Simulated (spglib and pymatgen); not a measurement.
Film: CeNiGe, P6₃/mmc (No. 194), a = b = 4.1706 Å, c = 7.6188 Å, α = β = 90.00°, γ = 120.00°.

Substrate: GaN, P6₃mc (No. 186), a = b = 3.1889 Å, c = 5.1924 Å, α = β = 90.00°, γ = 120.00°; face (100).

Problem. How well do low-index faces of CeNiGe match GaN (100)? Give a small common cell within about 3 % in length and 1 % in angle.

Solution. One answer among several that fit: lattice matching after Zur and McGill, cells up to 250 Å², about 3 % in length and 1 % in angle, strain as put on the film; geometry alone, chemistry at the interface ignored.

| film face | film meshes | substrate meshes | area (Å²) | side 1 (Å) | side 2 (Å) | angle (°) | strain 1 (%) | strain 2 (%) |
|---|---|---|---|---|---|---|---|---|
| (001) | none | – | – | – | – | – | – | – |
| (100) | 6 | 12 | 198.7 | 12.76 | 15.58 | 90.0 | +1.9 | +2.2 |
| (110) | none | – | – | – | – | – | – | – |
| (101) | none | – | – | – | – | – | – | – |

GaN: Coordinates from mp-804 of the Materials Project (computed, not measured).

Structure: Materials Project mp-1076951, relaxed with DFT. By spglib and pymatgen, symprec 0.01 Å.
